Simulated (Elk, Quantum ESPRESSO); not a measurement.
A Quantum ESPRESSO input for a self-consistent single point of MgGa (P4/mmm, 2 atoms in the cell) (DFT, PBEsol, plane waves, PseudoDojo standard norm-conserving (PBESOL) pseudopotentials):

```fortran
&control
    calculation = 'scf'
    prefix = 'pwscf'
    outdir = './tmp'
    pseudo_dir = './'
    tprnfor = .true.
    tstress = .true.
/
&system
    ibrav = 0
    nat = 2
    ntyp = 2
    ecutwfc = 85
    occupations = 'smearing'
    smearing = 'fd'
    degauss = 0.0036749
/
&electrons
    conv_thr = 1.0d-10
    mixing_beta = 0.4
/
ATOMIC_SPECIES
Mg    24.3050  Mg.upf
Ga    69.7230  Ga.upf
ATOMIC_POSITIONS angstrom
Mg    1.5152750000    1.5152750000    1.9939850000
Ga    0.0000000000    0.0000000000    0.0000000000
K_POINTS automatic
7 7 6  0 0 0
CELL_PARAMETERS angstrom
   3.0305500000     0.0000000000     0.0000000000
   0.0000000000     3.0305500000     0.0000000000
   0.0000000000     0.0000000000     3.9879700000
```

Task: Give the Elk input for the same structure, mesh, smearing and functional.

Result: One input that does it (others would too):

```
tasks
  0

xctype
  22

rgkmax
  8.0

gmaxvr
  16.0

nxoapwlo
  1

swidth
  0.00183747

maxscl
  100

scale
  1.889726125

avec
    3.0305500000    0.0000000000    0.0000000000
    0.0000000000    3.0305500000    0.0000000000
    0.0000000000    0.0000000000    3.9879700000

atoms
  2
  'Mg.in'
  1
  0.5000000000  0.5000000000  0.5000000000    0.0 0.0 0.0
  'Ga.in'
  1
  0.0000000000  0.0000000000  0.0000000000    0.0 0.0 0.0

ngridk
  7 7 6
```

Basis settings and potentials, where a program has them, do not carry over. This input uses DFT, PBEsol, all-electron FP-LAPW, Elk's shipped species files, LAPW+lo basis.

The starting cell comes from a database of computed structures (which also holds hypothetical and non-ambient phases and stackings), without a prior relaxation at this level.
